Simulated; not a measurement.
# Input and output of a self-consistent single point for Ni3Al (P4mm, 4 atoms in the cell) (unnamed code)

Method of the run: PBE, PAW files (plane waves; the unnamed code).

This input was run:

Input for the unnamed code:
```yaml
crystal:
  lattice:
    - [3.58785000, 0.00000000, 0.00000000]
    - [0.00000000, 3.58785000, 0.00000000]
    - [0.00000000, 0.00000000, 3.58785000]
  atoms:
    - { symbol: Al, position: [0.00000000, 0.00000000, 0.01393600] }
    - { symbol: Ni, position: [0.00000000, 0.50000000, 0.50000000], spin: 0.5 }
    - { symbol: Ni, position: [0.50000000, 0.00000000, 0.50000000], spin: 0.5 }
    - { symbol: Ni, position: [0.50000000, 0.50000000, 0.00000000], spin: 0.5 }
basis:
  ecutwfc: 420.0
kpoints:
  mp_grid: { grid: [7, 7, 7] }
hamiltonian:
  xc: pbe
  pseudopotentials: { paw: { folder: ./paw }, kind: paw }
magnetization:
  spin_polarized: true
scf:
  occupations: { method: gaussian, width: 0.1 }
output:
  forces: true
  eigenvalues: true
  stress: true
```

Output, abridged:

```
WARN dft: RAYON_NUM_THREADS=1 ignored (pool sized by the plan → 1); use --threads N
Pseudopotentials: kind: paw
Pseudopotential: Al, paw, valence charge 3
Pseudopotential: Ni, paw, valence charge 18
Crystal: 4 atoms, lattice volume = 46.185 Å³
Basis set: ecut = 420 eV, 895 PW (Γ), exchange–correlation on 48×48×48 points (8 copies of the dense FFT grid, shifted against one another)
Bands: 36, of which v1, the nominal top of the filled ones, is band 29 counted from 1 (28 counted from 0)
Symmetry: 8 space group operations
Space group: P4mm (ITA 99), of the structure as read, at distance tolerance 3.6e-5 Å
Magnetic group: BNS 99.163 (UNI 823), of the structure as read, at distance tolerance 3.6e-5 Å
k-points: 40 of 343 (time reversal used)
Initial density: superposition of atomic densities (chi_scale 0.1, normalization cell)
Starting moments: Σ|m| = 1.5 μB on 3 of 4 sites
Initial wavefunctions: pseudopotential atomic-orbital guess
Eigensolver: davidson
Functional: x = pbe(κ = 0.804, μ = 0.2195149727645171), c = pbe(β = 0.06672455060314922)
iter 1 solved again at ethr=2.60e-3 eV; its pass at ethr=3.10e-3 eV (dr2=1.48e0 eV) is discarded
SCF iter   1: F=—  HF=-18055.809278 eV  |F-HF|=—  |Δ(HF+E_count)|=         —  Δρ=4.77e-2 (↑4.77e-2 ↓3.29e-2)  dr2=1.49e0  dr2_m=7.57e-2  M=0.964 μB ∫|m|=1.133 μB  β_m=0.30  ethr=2.60e-3  ⟨swp⟩=1.3  Hψ=13574  notcnv=0
Mixer restart at iter 1: flushing history
all-band conjugate gradients solve this SCF's bands
preconditioner: auto → Kerker (q_TF=auto, 2.826 Å⁻¹)
spin=Collinear: Kerker preconditioning applied to the charge; magnetization (m = ρ↑ − ρ↓) channel mixes plain (no charge-response kernel on spin).
SCF iter   2: F=—  HF=-18055.780902 eV  |F-HF|=—  |Δ(HF+E_count)|=   2.84e-2  Δρ=2.00e-2 (↑1.01e-2 ↓2.00e-2)  dr2=2.80e-1  dr2_m=3.28e-2  M=0.977 μB ∫|m|=1.145 μB  β_m=0.31  ethr=2.60e-3  ⟨swp⟩=2.2  Hψ=4327  notcnv=0
SCF iter   3: F=—  HF=-18056.791243 eV  |F-HF|=—  |Δ(HF+E_count)|=    1.01e0  Δρ=1.88e-2 (↑8.19e-3 ↓1.88e-2)  dr2=3.13e-1  dr2_m=2.66e-2  M=0.922 μB ∫|m|=1.113 μB  β_m=0.41  ethr=4.92e-4  ⟨swp⟩=3.0  Hψ=5082  notcnv=0  defer=145
SCF iter   4: F=—  HF=-18057.922954 eV  |F-HF|=—  |Δ(HF+E_count)|=    1.13e0  Δρ=1.74e-2 (↑9.38e-3 ↓1.74e-2)  dr2=3.62e-1  dr2_m=9.77e-3  M=0.868 μB ∫|m|=1.060 μB  β_m=0.36  ethr=4.92e-4  ⟨swp⟩=2.3  Hψ=4266  notcnv=0  defer=150
SCF iter   5: F=—  HF=-18058.290186 eV  |F-HF|=—  |Δ(HF+E_count)|=   3.67e-1  Δρ=6.81e-3 (↑6.81e-3 ↓5.98e-3)  dr2=6.15e-2  dr2_m=1.94e-3  M=0.858 μB ∫|m|=1.050 μB  β_m=0.88  ethr=4.92e-4  ⟨swp⟩=2.4  Hψ=4915  notcnv=0  defer=150
SCF iter   6: F=—  HF=-18058.402146 eV  |F-HF|=—  |Δ(HF+E_count)|=   1.12e-1  Δρ=5.71e-3 (↑1.84e-3 ↓5.71e-3)  dr2=1.28e-2  dr2_m=5.09e-3  M=0.798 μB ∫|m|=1.007 μB  β_m=0.73  ethr=1.08e-4  ⟨swp⟩=2.0  Hψ=4688  notcnv=0  defer=151
SCF iter   7: F=—  HF=-18058.396358 eV  |F-HF|=—  |Δ(HF+E_count)|=   5.79e-3  Δρ=3.26e-3 (↑3.26e-3 ↓1.35e-3)  dr2=5.82e-3  dr2_m=5.73e-4  M=0.798 μB ∫|m|=1.004 μB  β_m=0.87  ethr=2.24e-5  ⟨swp⟩=2.0  Hψ=5010  notcnv=0  defer=151
SCF iter   8: F=—  HF=-18058.399533 eV  |F-HF|=—  |Δ(HF+E_count)|=   3.17e-3  Δρ=2.81e-3 (↑2.81e-3 ↓2.47e-3)  dr2=8.04e-3  dr2_m=5.81e-5  M=0.801 μB ∫|m|=1.005 μB  β_m=0.65  ethr=1.02e-5  ⟨swp⟩=2.0  Hψ=4025  notcnv=0  defer=151
   [... 2 lines left out ...]
SCF iter  11: F=—  HF=-18058.399441 eV  |F-HF|=—  |Δ(HF+E_count)|=   1.48e-5  Δρ=1.22e-4 (↑7.21e-5 ↓1.22e-4)  dr2=1.21e-5  dr2_m=2.95e-7  M=0.798 μB ∫|m|=0.998 μB  β_m=0.94  ethr=7.62e-8  ⟨swp⟩=1.6  Hψ=3251  notcnv=0  defer=151
SCF iter  12: F=—  HF=-18058.399441 eV  |F-HF|=—  |Δ(HF+E_count)|=   5.23e-8  Δρ=2.10e-5 (↑1.26e-5 ↓2.10e-5)  dr2=4.30e-7  dr2_m=1.56e-8  M=0.798 μB ∫|m|=0.998 μB  β_m=0.91  ethr=2.12e-8  ⟨swp⟩=2.0  Hψ=3781  notcnv=0  defer=151
SCF iter  13: F=—  HF=-18058.399441 eV  |F-HF|=—  |Δ(HF+E_count)|=   4.96e-9  Δρ=1.27e-5 (↑8.00e-6 ↓1.27e-5)  dr2=1.24e-7  dr2_m=2.70e-9  M=0.798 μB ∫|m|=0.998 μB  β_m=0.96  ethr=7.55e-10  ⟨swp⟩=2.0  Hψ=4065  notcnv=0  defer=151
SCF iter  14: F=—  HF=-18058.399441 eV  |F-HF|=—  |Δ(HF+E_count)|=   2.63e-8  Δρ=1.28e-5 (↑8.76e-6 ↓1.28e-5)  dr2=1.51e-7  dr2_m=1.89e-9  M=0.798 μB ∫|m|=0.998 μB  β_m=0.98  ethr=2.18e-10  ⟨swp⟩=1.0  Hψ=2880  notcnv=0  defer=151
SCF iter  15: F=—  HF=-18058.399441 eV  |F-HF|=—  |Δ(HF+E_count)|=   1.18e-8  Δρ=1.72e-6 (↑8.96e-7 ↓1.72e-6)  dr2=2.30e-9  dr2_m=1.10e-10  M=0.798 μB ∫|m|=0.998 μB  β_m=0.99  ethr=2.18e-10  ⟨swp⟩=2.1  Hψ=3536  notcnv=0  defer=151
SCF iter  16: F=-18058.399441 eV  HF=-18058.399441 eV  |F-HF|=3.06e-10  |Δ(HF+E_count)|=  8.37e-11  Δρ=6.41e-7 (↑3.29e-7 ↓6.41e-7)  dr2=3.38e-10  dr2_m=1.43e-11  M=0.798 μB ∫|m|=0.998 μB  ethr=4.03e-12  ⟨swp⟩=7.1  Hψ=10685  notcnv=0
SCF 1 converged in 16 iterations: F = -18058.399441 eV  dr2 = 3.38e-10
SCF converged after 16 iterations
Magnetization: 0.7978 μB (28.8989 up, 28.1011 down)
Absolute magnetization: 0.9984 μB (∫|ρ↑−ρ↓|, with the PAW one-centre terms)
Spin contamination: 0.0133 ħ² per cell (⟨S²⟩ above its minimum at these occupations)
Per-site moments (μB) at R_I (Å): [(-0.01639995971324204, 1.0320285344250388), (0.29566515636995117, 1.0320285344250388), (0.2956651563699506, 1.0320285344250388), (0.2957226146057966, 1.0465096392630637)]
Free energy (F): -18058.399441 eV
Harris-Foulkes:  -18058.399441 eV  (|F-HF|=3.06e-10)
Internal energy: -18058.382909 eV  (E = F + TS)
E sigma→0 (E₀):  -18058.391175 eV
Entropy (-TS):   -0.016532 eV (-4.133 meV/atom)
Fermi energy:    15.223101 eV
--- Per-component energies (eV) ---
  E_band       = -965.722454
  E_kinetic    = 1045.990295
  E_local      = -10013.455194  (includes V_loc(G=0)·N_el)
  E_nonlocal   = -344.523199
  E_hartree    = 5307.740326
  E_xc         = -377.955135
  E_vxc        = -468.244216  (∫ρ·V_xc dr)
  E_paw        = -5439.755131  (= ΣΔE_a)
  E_vpaw       = -1800.974252  (= ΣTr[D̂ρ^β])
  E_aug_tail   = 0.002805  (compensation charges beyond the density's cutoff)
  E_ewald      = -8236.427676
  E_smearing   = -0.016532  (= −TS)
  E_closure    = 0.000000  (closes the sum)
  Σ components = -18058.399441   (vs F -18058.399441, Δ=0.00e0)
--- Forces (eV/Å), atoms counted from 1 ---
  atom   1  Al    -0.00000000     0.00000000    -0.35316110
  atom   2  Ni     0.00000000     0.00000000     0.18313076
  atom   3  Ni     0.00000000     0.00000000     0.18313076
  atom   4  Ni     0.00000000     0.00000000    -0.01309961
  max |Σ_I F_I| component: 8.20e-7 eV/Å
--- Stress (GPa, compression-positive) ---
       -3.000308       0.000000       0.000000
        0.000000      -3.000308       0.000000
        0.000000       0.000000      -2.994480
  P = ⅓ Tr σ = -2.9984 GPa (-29.984 kbar)
  The stress holds the Pulay correction. Without it, at fixed plane waves, as pw.x and ABINIT print it: P = -3.0770 GPa
--- Band table (eV; the first three rows and the last of 80) ---
  k-point 0 ↑: bands = ["-87.8964", "-87.8703", "-87.8698", "-48.3399", "-48.3399", "-48.3398", "-48.2689", "-48.2689", "-48.2689", "-48.2192", "-48.2192", "-48.2191", "5.3743", "11.0055", "11.6552", "11.6610", "11.9900", "11.9901", "11.9901", [...]
  k-point 1 ↑: bands = ["-87.8953", "-87.8710", "-87.8703", "-48.3365", "-48.3365", "-48.3341", "-48.2697", "-48.2697", "-48.2691", "-48.2253", "-48.2218", "-48.2218", "5.6188", "11.0549", "11.5100", "11.8115", "12.0292", "12.0292", "12.0445", [...]
  k-point 2 ↑: bands = ["-87.8922", "-87.8740", "-87.8703", "-48.3280", "-48.3280", "-48.3183", "-48.2725", "-48.2725", "-48.2696", "-48.2423", "-48.2276", "-48.2276", "6.3350", "10.4707", "11.5289", "12.1315", "12.1315", "12.1830", "12.2086", [...]
  k-point 39 ↓: bands = ["-87.5075", "-87.5065", "-87.5052", "-47.9950", "-47.9933", "-47.9928", "-47.9532", "-47.8959", "-47.8944", "-47.8938", "-47.8069", "-47.8062", "9.6903", "11.1803", "11.5796", "11.5831", "12.9874", "12.9987", "13.0055", [...]
```

The run converged in 16 iterations.

The starting cell has typed, rounded lattice constants, without a prior relaxation at this level. Its lattice was rescaled by up to half a per cent. One atom was moved a little off its site on purpose. The magnetic order is the one reached from the typed start; others were not searched systematically. The unnamed code's pressure includes its estimate of the finite-basis (Pulay) stress.
